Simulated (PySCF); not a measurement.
Gas-phase reaction: 2 SiN + Si2H6 + 3 SiHF2 = 2 SiF3NH2 + 5 SiH

Energies from PySCF, thermal terms from the rigid-rotor harmonic-oscillator model, ideal gas at 1 bar. † marks an energy on the PBE0/def2-TZVP geometry and frequencies; other levels use their own. Open shells (unrestricted): SiN (multiplicity 2), SiHF2 (multiplicity 2), SiH (multiplicity 2, electronic degeneracy 4); the rest are closed-shell singlets. Spin-orbit splitting is ignored; it lowers the true energy and changes the entropy of SiH. B3LYP is the form with VWN-RPA correlation. SiHF2, SiF3NH2: computed as isolated molecules; such fragments, hydroxides, amides, oligomers or adducts are transient or little studied in the gas. The harmonic model lacks anharmonicity and excited electronic states, which grow with temperature; levels with a mode under 35 cm⁻¹ are left out. Internal rotation in Si2H6, SiF3NH2 is treated as a harmonic vibration of one conformer, which makes the entropy rough.

```tsv
level	ΔE electronic, kJ	ΔH°(298 K), kJ	ΔS°(298 K), J/K	ΔG°(1600 K), kJ
B3LYP/def2-TZVP†	-35	-21	122	-234
BLYP/def2-TZVP†	35	49	122	-164
M06-2X/def2-TZVP†	-81	-67	122	-280
PBE/def2-TZVP†	41	55	122	-158
PBE0/def2-QZVP†	-46	-32	122	-246
PBE0/def2-SVP†	-74	-61	122	-274
PBE0/def2-TZVP	-45	-31	122	-244
r2SCAN/def2-TZVP†	36	50	122	-163
LDA/def2-TZVP†	31	45	122	-168
ωB97M-V/def2-TZVP†	-85	-71	122	-284
ωB97X-V/def2-TZVP†	-54	-40	122	-253
```
ΔH° is lowest at ωB97M-V/def2-TZVP† and highest at PBE/def2-TZVP†. No reference value is set beside these.
